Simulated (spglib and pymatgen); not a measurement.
Space group Immm (No. 71); a = 4.9862 Å, b = 8.5714 Å, c = 8.7048 Å, α = 90.00°, β = 90.00°, γ = 90.00°

| atom | site | symmetry | x | y | z |
|---|---|---|---|---|---|
| Gd | 2a | mmm | 0.0000 | 0.0000 | 0.0000 |
| Al | 4i | mm2 | 0.0000 | 0.0000 | 0.3494 |
| Al | 4g | m2m | 0.0000 | 0.3468 | 0.0000 |
| Al | 4j | mm2 | 0.5000 | 0.0000 | 0.2038 |
| Cu | 8k | -1 | 0.2500 | 0.2500 | 0.2500 |
| Cu | 4h | m2m | 0.5000 | 0.2308 | 0.0000 |

All Al atoms are moved by 0.15 Å along [100], the rest is kept.

**Question.** Which space group has the crystal after this change?

**Answer.** Orthorhombic, point group mm2 (order 4, from 8), Pearson symbol oI26. Sites in one of the equivalent settings:

Space group Imm2 (No. 44); a = 8.5714 Å, b = 8.7048 Å, c = 4.9862 Å, α = β = γ = 90.00°

| atom | site | symmetry | x | y | z |
|---|---|---|---|---|---|
| Gd | 2a | mm2 | 0.0000 | 0.0000 | 0.0000 |
| Al | 4d | m.. | 0.5000 | 0.1506 | 0.4699 |
| Al | 4c | .m. | 0.1532 | 0.5000 | 0.4699 |
| Al | 4d | m.. | 0.0000 | 0.2038 | 0.4699 |
| Cu | 8e | 1 | 0.2500 | 0.2500 | 0.2500 |
| Cu | 4c | .m. | 0.2308 | 0.0000 | 0.5000 |

The structure is the DFT-relaxed one (GGA, GGA+U or r2SCAN) of Materials Project entry mp-1225036. (spglib and pymatgen; tolerance 0.01 Å.)
